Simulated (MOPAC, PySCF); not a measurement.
C₃H₅B, SMILES `C(=CB)=C` (H–B–C–C torsion 0°), neutral singlet in the gas phase. 

Cartesian coordinates (Å):
SMILES: BC=C=C
```xyz
9

B     -1.7373     0.0884    -0.2597
C     -0.5282    -0.6229     0.3530
C      0.6853    -0.1465     0.1767
C      1.8669     0.3495    -0.0164
H     -1.5743     1.0795    -0.8991
H     -2.8362    -0.3448    -0.0993
H     -0.6303    -1.5304     0.9445
H      2.4661     0.0521    -0.8690
H      2.2881     1.0751     0.6694
```
Charge 0, spin multiplicity 1.

All levels are single points at this geometry (B3LYP-D3(BJ)/def2-TZVP); Pople sets use spherical d functions. Orbital energies aren't observables, and empty levels follow the basis.

```tsv
level	HOMO (eV)	LUMO (eV)	gap (eV)	dipole (D)	vertical IE, Delta-SCF (eV)
PBE-D3(BJ)/def2-TZVP in PySCF	-6.70	-2.89	3.80	1.58	–
ωB97X-D3(BJ)/def2-TZVP in PySCF	-10.27	0.19	10.46	1.36	–
B3LYP/3-21G in PySCF	-7.47	-1.86	5.61	1.61	–
BP86/6-31G* in PySCF	-6.49	-2.63	3.86	1.63	–
PBE/6-31G* in PySCF	-6.39	-2.55	3.84	1.63	9.76
HF/STO-3G in PySCF	-8.80	5.45	14.25	1.04	–
AM1 in MOPAC	-10.19	0.29	10.47	0.88	–
PM3 in MOPAC	-10.49	-0.56	9.93	1.87	–
PM7 in MOPAC	-10.36	-0.80	9.56	0.82	–
```
